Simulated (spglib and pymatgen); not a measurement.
## NbReSi structure problem

Space group Ima2 (No. 46); a = 6.9883 Å, b = 11.5836 Å, c = 6.7102 Å, α = β = γ = 90.00°

| atom | site | symmetry | x | y | z |
|---|---|---|---|---|---|
| Nb | 4b | m.. | 0.2500 | 0.1962 | 0.2905 |
| Nb | 4b | m.. | 0.7500 | 0.2130 | 0.2867 |
| Nb | 4b | m.. | 0.2500 | 0.5030 | 0.4084 |
| Si | 4b | m.. | 0.2500 | 0.5250 | 0.0079 |
| Si | 8c | 1 | 0.0035 | 0.3321 | 0.4936 |
| Re | 4a | ..2 | 0.0000 | 0.0000 | 0.2458 |
| Re | 8c | 1 | 0.0336 | 0.3736 | 0.1223 |

Problem. Which lines does a powder of this crystal give with Cu Kα radiation (λ = 1.54184 Å)?

Solution. Simulated powder pattern, Cu Kα, λ = 1.54184 Å (kinematic, ideal powder, no thermal factors, no anomalous dispersion; the 30 strongest lines at most, above 1 %, up to 2θ = 90°):

```json
[
 {"2θ (°)": "15.26", "d (Å)": "5.806", "I/Imax (%)": "18", "hkl": "(011)"},
 {"2θ (°)": "15.30", "d (Å)": "5.792", "I/Imax (%)": "8.5", "hkl": "(020)"},
 {"2θ (°)": "25.49", "d (Å)": "3.494", "I/Imax (%)": "15", "hkl": "(200)"},
 {"2θ (°)": "26.57", "d (Å)": "3.355", "I/Imax (%)": "17", "hkl": "(002)"},
 {"2θ (°)": "26.64", "d (Å)": "3.347", "I/Imax (%)": "33", "hkl": "(031)"},
 {"2θ (°)": "29.84", "d (Å)": "2.994", "I/Imax (%)": "18", "hkl": "(211)"},
 {"2θ (°)": "29.86", "d (Å)": "2.992", "I/Imax (%)": "10", "hkl": "(220)"},
 {"2θ (°)": "37.15", "d (Å)": "2.420", "I/Imax (%)": "44", "hkl": "(202)"},
 {"2θ (°)": "37.20", "d (Å)": "2.417", "I/Imax (%)": "100", "hkl": "(231)"},
 {"2θ (°)": "40.39", "d (Å)": "2.233", "I/Imax (%)": "46", "hkl": "(222)"},
 {"2θ (°)": "40.46", "d (Å)": "2.230", "I/Imax (%)": "18", "hkl": "(240)"},
 {"2θ (°)": "41.10", "d (Å)": "2.196", "I/Imax (%)": "38", "hkl": "(013)"},
 {"2θ (°)": "41.18", "d (Å)": "2.192", "I/Imax (%)": "35", "hkl": "(042)"},
 {"2θ (°)": "41.22", "d (Å)": "2.190", "I/Imax (%)": "36", "hkl": "(051)"},
 {"2θ (°)": "44.02", "d (Å)": "2.057", "I/Imax (%)": "11", "hkl": "(321)"},
 {"2θ (°)": "46.95", "d (Å)": "1.935", "I/Imax (%)": "13", "hkl": "(033)"},
 {"2θ (°)": "48.99", "d (Å)": "1.859", "I/Imax (%)": "13", "hkl": "(213)"},
 {"2θ (°)": "49.06", "d (Å)": "1.857", "I/Imax (%)": "14", "hkl": "(242)"},
 {"2θ (°)": "49.10", "d (Å)": "1.856", "I/Imax (%)": "13", "hkl": "(251)"},
 {"2θ (°)": "52.37", "d (Å)": "1.747", "I/Imax (%)": "20", "hkl": "(400)"},
 {"2θ (°)": "63.59", "d (Å)": "1.463", "I/Imax (%)": "7.9", "hkl": "(224)"},
 {"2θ (°)": "63.76", "d (Å)": "1.460", "I/Imax (%)": "7.6", "hkl": "(271)"},
 {"2θ (°)": "64.16", "d (Å)": "1.452", "I/Imax (%)": "10", "hkl": "(044)"},
 {"2θ (°)": "68.65", "d (Å)": "1.367", "I/Imax (%)": "12", "hkl": "(413)"},
 {"2θ (°)": "68.70", "d (Å)": "1.366", "I/Imax (%)": "9.9", "hkl": "(442)"},
 {"2θ (°)": "68.73", "d (Å)": "1.366", "I/Imax (%)": "12", "hkl": "(451)"},
 {"2θ (°)": "70.21", "d (Å)": "1.341", "I/Imax (%)": "13", "hkl": "(244)"},
 {"2θ (°)": "76.48", "d (Å)": "1.246", "I/Imax (%)": "12", "hkl": "(215)"},
 {"2θ (°)": "76.64", "d (Å)": "1.243", "I/Imax (%)": "11", "hkl": "(273)"},
 {"2θ (°)": "76.70", "d (Å)": "1.243", "I/Imax (%)": "11", "hkl": "(282)"}
]
```

Coordinates from mp-1189470 of the Materials Project (computed, not measured). By spglib and pymatgen, symprec 0.01 Å.
